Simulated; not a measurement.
## Ba2Ge (model cell, started as cuprite): a soft mode frozen in

Which phase does Ba2Ge (model cell, started as cuprite) fall into along its unstable mode, and how much energy does it gain?

Calculated with an electronic-structure code; DFT PBEsol, scalar-relativistic, plane waves, PAW.

The structure was built from a prototype and need not be the compound's stable phase.

## Step 1: Starting point

The structure is cubic, space group Pn-3m (No. 224). The conventional cell has a = 7.104 Å, b = 7.104 Å, c = 7.104 Å, α = 90.00°, β = 90.00°, γ = 90.00°. Nearest to Ge lie 4 Ba at 3.08 Å. Nearest to Ba lie 2 Ge at 3.08 Å. Farther neighbours are not listed.

## Step 2: Phonons on a q mesh

The cell comes from relaxations at this level that are not shown. Stability and thermal properties need the whole zone. Linear response on a 2×2×2 q mesh gives force constants as far as a supercell of that size would.

Contents of input.yaml:

```yaml
crystal:
  lattice:
    - [7.1039125546, 0.0, 0.0]
    - [0.0, 7.1039125546, 0.0]
    - [0.0, 0.0, 7.1039125546]
  atoms:
    - { symbol: Ge, position: [0.0, 0.0, 0.0] }
    - { symbol: Ge, position: [0.5, 0.5, 0.5] }
    - { symbol: Ba, position: [0.25, 0.25, 0.25] }
    - { symbol: Ba, position: [0.75, 0.75, 0.25] }
    - { symbol: Ba, position: [0.75, 0.25, 0.75] }
    - { symbol: Ba, position: [0.25, 0.75, 0.75] }
kpoints:
  mp_grid: { grid: [6, 6, 6] }
hamiltonian:
  xc: pbesol
scf:
  occupations: { method: methfessel_paxton, width: 0.2 }
output:
  eigenvalues: true
phonons:
  method: dfpt
  qmesh: [2, 2, 2]
  temperatures: { t_max: 1000, t_step: 50 }
  qpath:
    path:
      - [[0.0, 0.0, 0.0], [0.0, 0.5, 0.0], [0.5, 0.5, 0.0], [0.0, 0.0, 0.0], [0.5, 0.5, 0.5], [0.0, 0.5, 0.0]]
      - [[0.5, 0.5, 0.5], [0.5, 0.5, 0.0]]
    npoints: 10
```

The run is started by

```bash
$ dft run input.yaml --threads 8 --pin off --max-ram 14336MiB --backend cpu --events-out ev --progress --plain --runs-dir out
```

Numbers of over 12 decimals in the logs are rounded to 6 here.

What it wrote:

```text
Warning: phonons: the dynamical matrix that this run interpolates holds no multipole term above the dipole-dipole one, and a site of this crystal is no centre of inversion, so its interpolated transverse optical and acoustic branches and sound speeds can stay off near Gamma, and the density of states and the thermodynamics with them. What a run solves at a wave vector of phonons.qpoints, Gamma apart, where the deck admits one, is free of this, and under fd what a larger phonons.supercell samples
Engine: dft, aarch64-unknown-linux-gnu
Pseudopotentials: kind: paw
Pseudopotential: Ge, paw, valence charge 14, recommended cutoff 420 eV (normal), Ge.paw
Pseudopotential: Ba, paw, valence charge 10, recommended cutoff 420 eV (normal), Ba.paw
Functional definition: PBEsol
  exchange = pbesol_x
  correlation = pbesol_c
Crystal: 6 atoms, lattice volume = 358.503 Å³
Basis set: ecut = 420 eV, 6979 PW (Γ), exchange–correlation on 96×96×96 points (8 copies of the dense FFT grid, shifted against one another)
Bands: 41, of which v1, the nominal top of the filled ones, is band 34 counted from 1 (33 counted from 0)
Symmetry: 48 space group operations
k-points: 20 of 216
Non-local potential: Ge, projectors of the file, l = 0: 2, l = 1: 2, l = 2: 3, l = 3: 1
Non-local potential: Ba, projectors of the file, l = 0: 3, l = 1: 2, l = 2: 2, l = 3: 2
PAW form: soft (Blöchl's): semilocal exchange-correlation on the pseudo side does not see the compensation charge
PAW frozen core: Ge, regenerated for the run's functional, and the local potential with it (the file was generated under x = pbe(κ = 0.804, μ = 0.219515), c = pbe(β = 0.066725))
PAW frozen core: Ba, regenerated for the run's functional, and the local potential with it (the file was generated under x = pbe(κ = 0.804, μ = 0.219515), c = pbe(β = 0.066725))
PAW one-centre angular grid: Ge, 590 points (default); XC on 64 Gauss nodes
PAW one-centre angular grid: Ba, 194 points (default); XC on 64 Gauss nodes
Initial density: superposition of atomic densities (neutral atoms: chi_scale 0, normalization atom), corrected by the library's trained network
Initial wavefunctions: pseudopotential atomic-orbital guess
Functional: x = pbesol(κ = 0.804, μ = 0.123457), c = pbesol(β = 0.046)
SCF iter   1: F=—  HF=-31956.668657 eV  |F-HF|=—  |Δ(HF+E_count)|=         —  Δρ=1.82e-3  dr2=1.70e-2  ethr=1.77e-3  ⟨swp⟩=9.5  Hψ=3850  notcnv=0
preconditioner: auto → Kerker (q_TF=auto, 2.068 Å⁻¹)  [metal: Δε(μ)=0.052 eV  Ē_g=3.276 eV  σ=0.200 eV  W_gap=0.21  n_scr=56 (ndim 8)  ℏωp=7.8 eV  f_vac=0.000  D(μ)=8.63/eV (n_scr^D=56)]
SCF iter   2: F=—  HF=-31956.665507 eV  |F-HF|=—  |Δ(HF+E_count)|=   3.15e-3  S|Δr|=    0.00e0  Δρ=1.15e-3  dr2=8.62e-3  ethr=2.49e-5  ⟨swp⟩=2.2  Hψ=1634  notcnv=0
SCF iter   3: F=—  HF=-31956.666006 eV  |F-HF|=—  |Δ(HF+E_count)|=   4.98e-4  S|Δr|=    0.00e0  Δρ=4.36e-4  dr2=1.59e-3  ethr=1.27e-5  ⟨swp⟩=2.3  Hψ=1512  notcnv=0
SCF iter   4: F=—  HF=-31956.666037 eV  |F-HF|=—  |Δ(HF+E_count)|=   3.14e-5  S|Δr|=    0.00e0  Δρ=2.50e-4  dr2=4.58e-4  ethr=2.34e-6  ⟨swp⟩=2.0  Hψ=1300  notcnv=0
SCF iter   5: F=—  HF=-31956.666049 eV  |F-HF|=—  |Δ(HF+E_count)|=   1.25e-5  S|Δr|=    0.00e0  Δρ=8.60e-5  dr2=3.85e-5  ethr=6.73e-7  ⟨swp⟩=2.0  Hψ=1419  notcnv=0
SCF iter   6: F=—  HF=-31956.666051 eV  |F-HF|=—  |Δ(HF+E_count)|=   1.38e-6  S|Δr|=    0.00e0  Δρ=2.81e-5  dr2=7.00e-6  ethr=5.66e-8  ⟨swp⟩=2.0  Hψ=1429  notcnv=0
SCF iter   7: F=—  HF=-31956.666047 eV  |F-HF|=—  |Δ(HF+E_count)|=   3.79e-6  S|Δr|=    0.00e0  Δρ=8.36e-6  dr2=6.26e-7  ethr=1.03e-8  ⟨swp⟩=2.0  Hψ=948  notcnv=0
SCF iter   8: F=—  HF=-31956.666188 eV  |F-HF|=—  |Δ(HF+E_count)|=   1.41e-4  S|Δr|=    0.00e0  Δρ=2.75e-6  dr2=5.95e-8  ethr=9.20e-10  ⟨swp⟩=2.0  Hψ=954  notcnv=0
SCF iter   9: F=—  HF=-31956.666188 eV  |F-HF|=—  |Δ(HF+E_count)|=   1.18e-9  S|Δr|=    0.00e0  Δρ=5.61e-7  dr2=2.30e-9  ethr=8.74e-11  ⟨swp⟩=2.9  Hψ=1498  notcnv=0
SCF iter  10: F=—  HF=-31956.666188 eV  |F-HF|=—  |Δ(HF+E_count)|=  1.60e-10  S|Δr|=    0.00e0  Δρ=1.24e-7  dr2=9.72e-11  ethr=3.39e-12  ⟨swp⟩=3.0  Hψ=1596  notcnv=0
SCF iter  11: F=-31956.666188 eV  HF=-31956.666188 eV  |F-HF|=3.64e-12  |Δ(HF+E_count)|=  3.64e-11  S|Δr|=    0.00e0  Δρ=3.30e-8  dr2=4.77e-12  ethr=1.00e-12  ⟨swp⟩=7.1  Hψ=4810  notcnv=0
SCF 1 converged in 11 iterations: F = -31956.666188 eV  dr2 = 4.77e-12
  greatest PAW one-centre occupation: 0.998 electrons in one spin orbital (limit 2), on the Ge atom at site 1 (counted from 0), in its partial waves of l = 2
Initial density: read from a saved state, or passed on in memory by an earlier SCF of this step, an earlier step, the calling program or the single point that the run made first
iter 1 solved again at ethr=2.55e-7 eV; its pass at ethr=3.10e-3 eV (dr2=1.73e-4 eV) is discarded
SCF iter   1: F=—  HF=-31956.666055 eV  |F-HF|=—  |Δ(HF+E_count)|=         —  Δρ=4.55e-7  dr2=1.80e-9  ethr=2.55e-7  ⟨swp⟩=5.2  Hψ=6610  notcnv=0
eigensolver tolerance schedule: the retry pair's looser diagonalisation over-reported the residual by 96376.30 of it (diagonalisation noise at an unbounded share of the residual, at the tolerance the schedule requests for it); recorded, not acted on — ethr = c·dr2/N_el stays at c = 1.0e-1
preconditioner: auto → Kerker (q_TF=auto, 2.068 Å⁻¹)  [metal: Δε(μ)=0.054 eV  Ē_g=3.281 eV  σ=0.200 eV  W_gap=0.22  n_scr=56 (ndim 8)  ℏωp=7.8 eV  f_vac=0.000  D(μ)=8.57/eV (n_scr^D=56)]
SCF iter   2: F=—  HF=-31956.666188 eV  |F-HF|=—  |Δ(HF+E_count)|=   1.33e-4  S|Δr|=    0.00e0  Δρ=2.25e-7  dr2=6.02e-10  ethr=2.64e-12  ⟨swp⟩=4.8  Hψ=2470  notcnv=0
SCF iter   3: F=—  HF=-31956.666188 eV  |F-HF|=—  |Δ(HF+E_count)|=  8.00e-11  S|Δr|=    0.00e0  Δρ=1.38e-7  dr2=1.95e-10  ethr=1.00e-12  ⟨swp⟩=1.6  Hψ=838  notcnv=0
SCF iter   4: F=—  HF=-31956.666188 eV  |F-HF|=—  |Δ(HF+E_count)|=  4.37e-11  S|Δr|=    0.00e0  Δρ=1.16e-7  dr2=1.16e-10  ethr=1.00e-12  ⟨swp⟩=1.0  Hψ=820  notcnv=0
SCF iter   5: F=—  HF=-31956.666188 eV  |F-HF|=—  |Δ(HF+E_count)|=  3.64e-12  S|Δr|=    0.00e0  Δρ=8.35e-8  dr2=6.14e-11  ethr=1.00e-12  ⟨swp⟩=1.0  Hψ=820  notcnv=0
SCF iter   6: F=—  HF=-31956.666188 eV  |F-HF|=—  |Δ(HF+E_count)|=  3.64e-12  S|Δr|=    0.00e0  Δρ=5.26e-8  dr2=1.09e-11  ethr=1.00e-12  ⟨swp⟩=1.6  Hψ=836  notcnv=0
SCF iter   7: F=-31956.666188 eV  HF=-31956.666188 eV  |F-HF|=2.55e-11  |Δ(HF+E_count)|=  3.64e-12  S|Δr|=    0.00e0  Δρ=3.76e-8  dr2=7.73e-12  ethr=1.00e-12  ⟨swp⟩=2.5  Hψ=1561  notcnv=0
SCF 2 converged in 7 iterations: F = -31956.666188 eV  dr2 = 7.73e-12
phonons: the bands overlap, so this run is a metal and interpolates without the dipole-dipole term. If the crystal is really an insulator or semiconductor, its LO-TO splitting is missing
NSCF: frozen V_eff on 20 k-points
NSCF: frozen V_eff on 68 k-points
DFPT response loops at q = (0, 0, 0) (fractional): preconditioner auto → Kerker (q_TF=auto, 2.068 Å⁻¹) (partly filled bands, converged f_vac=0.000); β = 1.00, the filter's whole step (`scf.mixing.beta` (0.50) is not read by the response loops under this deck's `scf.mixing.preconditioner`; to damp them name `kerker` or `kerker_dos`, under which they read `scf.mixing.beta`, and type it under 1.00, their step now; both keys bind the ground state too); Broyden in place of MSR1
NSCF: frozen V_eff on 224 k-points
DFPT response loops at q = (0, 0, -0.5) (fractional): mixed as the last ones told, above
NSCF: frozen V_eff on 224 k-points
DFPT response loops at q = (0, -0.5, -0.5) (fractional): mixed as the last ones told, above
NSCF: frozen V_eff on 136 k-points
DFPT response loops at q = (-0.5, -0.5, -0.5) (fractional): mixed as the last ones told, above
SCF converged after 11 iterations
Stability not checked: this state was not tested for a lower state beside it, because cold or Methfessel-Paxton smearing, or corrected tetrahedra, fill the levels in a way that the test cannot read (fill_not_monotonic; see scf.lower_state_search)
Free energy (F): -31956.666188 eV
Harris-Foulkes:  -31956.666188 eV  (|F-HF|=3.64e-12)
Internal energy: -31956.674132 eV  (E = F + TS)
E sigma→0 (E₀):  -31956.668174 eV
Entropy (-TS):   0.007944 eV (1.324 meV/atom)
Fermi energy:    4.377378 eV
--- Per-component energies (eV) ---
  E_band       = -770.153200
  E_kinetic    = 891.179041
  E_local      = -8364.970414  (includes V_loc(G=0)·N_el)
  E_nonlocal   = 1068.770553
  E_hartree    = 3531.905166
  E_xc         = -811.252571
  E_vxc        = -663.445825  (∫ρ·V_xc dr)
  E_paw        = -24515.056071  (= ΣΔE_a)
  E_vpaw       = -765.497410  (= ΣTr[D̂ρ^β])
  E_aug_tail   = 0.000605  (compensation charges beyond the density's cutoff)
  E_ewald      = -3759.692046
  E_core_change = 2.441605  (= ΣΔE_core)
  E_smearing   = 0.007944  (= −TS)
  E_closure    = 0.000000  (closes the sum)
  Σ components = -31956.666188   (vs F -31956.666188, Δ=0.00e0)
--- Band table (eV; the first three rows and the last of 20) ---
  k-point 0: bands = [... 30 lower, 2.8569, 3.0863, 4.8313, 4.8313, 5.0596, 5.0596, 5.0596, 5.3003, ... 3 higher]
  k-point 1: bands = [... 30 lower, 2.9501, 3.1472, 4.6410, 4.6946, 4.6946, 4.8800, 5.1964, 5.3018, ... 3 higher]
  k-point 2: bands = [... 30 lower, 3.2148, 3.2804, 4.1833, 4.1833, 4.4662, 4.8480, 5.0218, 5.5062, ... 3 higher]
  k-point 19: bands = [... 30 lower, 2.9650, 4.1974, 4.1974, 4.1974, 4.6166, 4.6166, 4.6166, 5.9874, ... 3 higher]
--- Phonons (Γ-DFPT): 2 representative perturbations + reference (Σ response iterations 6) ---
  ASR residual: 6.891e-5 → 0.000e0 eV/Å²; symmetrization residual: 6.486e-6 eV/Å²
  ASR residual per site (eV/Å²): 6.89e-5 6.89e-5 5.37e-5 5.37e-5 5.37e-5 5.37e-5
  Γ frequencies (cm⁻¹): -62.05 -62.05 -62.05 0.00 0.00 0.00 26.21 26.21 26.21 41.55 41.55 107.62 111.33 111.33 111.33 153.32 153.32 153.32
--- Phonons (arbitrary-q DFPT): 4 irreducible q on the 2×2×2 mesh ---
  q = [0.0000, 0.0000, 0.0000] (star 1, of the zone-centre solve; hermiticity 4.35e-6, symmetrization 2.36e-12): -62.05 -62.05 -62.05 -0.00 0.00 0.00 26.21 26.21 26.21 41.55 41.55 107.62 111.33 111.33 111.33 153.32 153.32 153.32
  q = [0.0000, 0.0000, -0.5000] (star 3, 4 solved perturbations in 284 linear systems a pass and spin channel, the states on 112 of 216 k-point pairs; hermiticity 3.76e-6, symmetrization 1.36e-8): -40.55 -40.55 -24.19 -24.19 -22.99 -22.99 15.66 15.66 32.66 32.66 53.80 53.80 105.03 105.03 133.13 133.13 155.18 155.18
  q = [0.0000, -0.5000, -0.5000] (star 3, 4 solved perturbations in 284 linear systems a pass and spin channel, the states on 112 of 216 k-point pairs; hermiticity 2.53e-6, symmetrization 2.93e-9): -35.40 -35.40 -34.86 -34.86 -23.32 -23.32 -7.12 -7.12 30.79 30.79 60.12 60.12 104.48 104.48 136.19 136.19 153.65 153.65
  q = [-0.5000, -0.5000, -0.5000] (star 1, 2 solved perturbations in 108 linear systems a pass and spin channel, the states on 68 of 216 k-point pairs; hermiticity 1.00e-6, symmetrization 1.76e-9): -40.81 -40.81 -30.92 -30.92 -30.92 -28.09 -28.09 -28.09 39.35 39.35 39.35 103.82 103.82 103.82 108.50 154.94 154.94 154.94
  sum rule: each row above includes the acoustic sum rule's correction from the zone centre's row sums; it moved no ω² by more than (0.51 cm⁻¹)²
  mesh force constants: q→R imaginary residual 2.47e-17; ASR residual 6.891e-5 → 0.000e0 eV/Å²; symmetrization residual 3.109e-15 eV/Å²
  interpolated dispersion: 62 rows × 18 modes
  density of states and harmonic sums: on the 10×10×10 q-mesh, interpolated from the force constants of a 2×2×2 supercell (no non-analytic term)
  largest difference from the sums on the solved wave vectors: F 3.07e-1 eV, S 3.77e-4 and C_V 7.04e-5 eV/K
  zero-point energy: 0.062022 eV/cell   skipped modes (ω ≤ 0): 347, of them read as no rigid motion or as one in doubt: 344 (6.181e0 modes/cell left out, lowest -62.05 cm⁻¹)   left out of the sums: 3.44e-1 of the cell's modes: C_V's classical limit lies that fraction below 3 k_B per atom; for a crystal, a wire or a layer, F and S can be off by more, and a phonons.interpolated_qmesh denser along its periods is the remedy for the sampling
```

The job ended after 3.3 min (8 threads of Arm Neoverse V2, shared host; peak memory 4.8 GiB).

Numbers from this step:

```yaml
volume_per_atom: 59.75 Å³
gap_on_the_k_mesh: 0 eV
sum_rule_residual_before_enforcement: 6.89e-5 eV/Å²
lowest_frequency_on_the_path: -62.05 cm⁻¹
point_group: m-3m
highest_frequency_on_the_path_or_at_a_solved_wavevector: 155.2 cm⁻¹
highest_optical_mode_at_the_zone_centre_no_lo_to_term: 153.3 cm⁻¹
lowest_optical_zone_centre_mode: -62.05 cm⁻¹
lowest_mode_on_the_q_mesh_acoustic_modes_at_gamma_apart: -62.05 cm⁻¹
```

Frequencies (cm⁻¹) solved at each irreducible wavevector; negative means imaginary. Frequencies by wavevector, by row:

```csv
q in reciprocal lattice units,star,mode 1,mode 2,mode 3,mode 4,mode 16,mode 17,mode 18
0 0 0,1,-62,-62,-62,0,153.3,153.3,153.3
0 0 -0.5,3,-40.5,-40.5,-24.2,-24.2,133.1,155.2,155.2
0 -0.5 -0.5,3,-35.4,-35.4,-34.9,-34.9,136.2,153.7,153.7
-0.5 -0.5 -0.5,1,-40.8,-40.8,-30.9,-30.9,154.9,154.9,154.9
```

Interpolated from a 2×2×2 q mesh. The phonon branches at the labelled points (cm⁻¹):

```csv
point,branch 1,branch 2,branch 3,branch 4,branch 15,branch 16,branch 17,branch 18
Γ,-62,-62,-62,0,111,153,153,153
halfway,-54,-54,-52,-5,121,147,154,154
X,-41,-41,-24,-24,133,133,155,155
halfway,-39,-39,-34,-34,135,135,154,154
M,-35,-35,-35,-35,136,136,154,154
halfway,-55,-48,-38,-21,126,145,153,154
Γ,-62,-62,-62,0,111,153,153,153
halfway,-49,-49,-22,-22,125,146,154,154
R,-41,-41,-31,-31,108,155,155,155
halfway,-42,-40,-31,-29,126,145,154,155
X,-41,-41,-24,-24,133,133,155,155
jump to R,-41,-41,-31,-31,108,155,155,155
halfway,-39,-38,-33,-33,121,149,154,154
M,-35,-35,-35,-35,136,136,154,154
```

Symmetry leaves 4 wavevectors to solve. The lowest mode among them, the acoustic zeros apart, lies at Γ and is imaginary, 62.0i cm⁻¹, so the energy falls along it.

## Step 3: The mode frozen in, largest atomic shift 0 Å

The mode followed lies at Γ with frequency 62.0i cm⁻¹ and is 3-fold degenerate, the softest among the wavevectors solved. At small amplitude the distorted cell has space group no. 102 by a symmetry search on the positions. The undistorted cell that holds it gives the zero of energy on the same k mesh.

input.yaml, the sections that differ from step 2:

```yaml
output:
  forces: true
  stress: true
  eigenvalues: true
# crystal, kpoints, hamiltonian, scf: as in step 2
# phonons: removed
```

What it wrote:

```text
[...]
Crystal: 6 atoms, lattice volume = 358.503 Å³
Basis set: ecut = 420 eV, 6979 PW (Γ), exchange–correlation on 96×96×96 points (8 copies of the dense FFT grid, shifted against one another)
Bands: 41, of which v1, the nominal top of the filled ones, is band 34 counted from 1 (33 counted from 0)
Symmetry: 48 space group operations
[...]
k-points: 20 of 216
[...]
k-point 0: bands = [... 30 lower, 2.8569, 3.0864, 4.8313, 4.8313, 5.0597, 5.0597, 5.0597, 5.3003, ... 3 higher]
  k-point 1: bands = [... 30 lower, 2.9502, 3.1472, 4.6410, 4.6946, 4.6946, 4.8800, 5.1964, 5.3018, ... 3 higher]
  k-point 2: bands = [... 30 lower, 3.2148, 3.2804, 4.1833, 4.1833, 4.4662, 4.8480, 5.0219, 5.5062, ... 3 higher]
  k-point 19: bands = [... 30 lower, 2.9651, 4.1975, 4.1975, 4.1975, 4.6166, 4.6166, 4.6166, 5.9874, ... 3 higher]
[key lines of the parts left out:]
SCF converged after 8 iterations
Free energy (F): -31956.666188 eV
Fermi energy:    4.377415 eV
P = ⅓ Tr σ = 0.0030 GPa (0.030 kbar)
```

Wall time 2.3 s (8 threads); peak memory 1.2 GiB.

Numbers from this step:

```yaml
pressure: 0.002981 GPa
energy_from_the_undistorted_cell: 0 meV/atom
```

The run ends at a pressure of 0.00 GPa.

## Step 4: The mode frozen in, largest atomic shift 0.6 Å

The atoms are moved along the unstable eigenvector, the largest shift by 0.6 Å, with the cell fixed.

input.yaml, the sections that differ from step 3:

```yaml
crystal:
  lattice:
    - [7.1039125546, 0.0, 0.0]
    - [0.0, 7.1039125546, 0.0]
    - [0.0, 0.0, 7.1039125546]
  atoms:
    - { symbol: Ge, position: [-0.0844604991, 0.0, 0.0] }
    - { symbol: Ge, position: [0.4155395009, 0.5, 0.5] }
    - { symbol: Ba, position: [0.272334887, 0.2076295999, 0.2076295999] }
    - { symbol: Ba, position: [0.772334887, 0.7076295999, 0.2923704001] }
    - { symbol: Ba, position: [0.772334887, 0.2923704001, 0.7076295999] }
    - { symbol: Ba, position: [0.272334887, 0.7923704001, 0.7923704001] }
# kpoints, hamiltonian, scf, output: as in step 3
```

What it wrote:

```text
[...]
Crystal: 6 atoms, lattice volume = 358.503 Å³
Basis set: ecut = 420 eV, 6979 PW (Γ), exchange–correlation on 96×96×96 points (8 copies of the dense FFT grid, shifted against one another)
Bands: 41, of which v1, the nominal top of the filled ones, is band 34 counted from 1 (33 counted from 0)
Symmetry: 8 space group operations
[...]
k-points: 40 of 216 (time reversal used)
[...]
k-point 0: bands = [... 30 lower, 3.1300, 3.3429, 3.9890, 4.3975, 4.3975, 5.0193, 5.2335, 5.6413, ... 3 higher]
  k-point 1: bands = [... 30 lower, 3.2730, 3.4708, 3.8042, 4.3341, 4.5260, 5.1285, 5.2835, 5.5382, ... 3 higher]
  k-point 2: bands = [... 30 lower, 3.4521, 3.5742, 3.6309, 4.1717, 4.7376, 5.2217, 5.2682, 5.3331, ... 3 higher]
  k-point 39: bands = [... 30 lower, 3.2553, 3.6988, 4.0107, 4.0107, 4.8383, 4.8383, 4.9761, 5.7721, ... 3 higher]
[key lines of the parts left out:]
SCF converged after 9 iterations
Free energy (F): -31957.293857 eV
Fermi energy:    4.417675 eV
P = ⅓ Tr σ = -1.3557 GPa (-13.557 kbar)
```

It took 6 s on 8 threads; peak memory 1.1 GiB.

This step gave:

```
pressure                         : -1.356 GPa
energy from the undistorted cell : -105.2 meV/atom
```

The energy, extrapolated to zero smearing, is -105.20 meV/atom against the undistorted cell.

The run ends at a pressure of -1.36 GPa, with forces up to 0.29 eV/Å.

## Step 5: Energy along the mode, all amplitudes (two of the runs are shown above)

An imaginary frequency means negative curvature, so the energy should fall and then rise again as anharmonic terms take over.

This step gave:

```
depth at the lowest point sampled  : 105.2 meV/atom
largest atomic shift at that point : 0.6 Å
```

Table of energy from the parent by largest atomic shift:

```csv
largest atomic shift (Å),energy from the parent (meV/atom)
0.000,0
0.040,-0.88
0.080,-3.48
0.140,-10.3
0.220,-23.9
0.320,-44.6
0.450,-73.9
0.600,-105
```

Displacement at unit largest shift by atom:

```
atom  x (Å)  y (Å)  z (Å)  size
 Ge1  -1.00   0.00   0.00  1.00
 Ge2  -1.00   0.00   0.00  1.00
 Ba3   0.26  -0.50  -0.50  0.76
 Ba4   0.26  -0.50   0.50  0.76
 Ba5   0.26   0.50  -0.50  0.76
 Ba6   0.26   0.50   0.50  0.76
```

The lowest of the steps tried is the last one, at 0.6 Å, 105 meV/atom below the parent; the bottom of the well need not coincide with a step.

[end of part 1 of 3]

[Logs are printed without paths, hosts, clocks, repeated set-up lines and the standing remarks that a program may print on its own settings, such as how far it seeks lower states.]

[Hosts, paths, dates, database ids (printed as entryN), source tags and the programs' standing remarks are cut or masked in the printed files.]
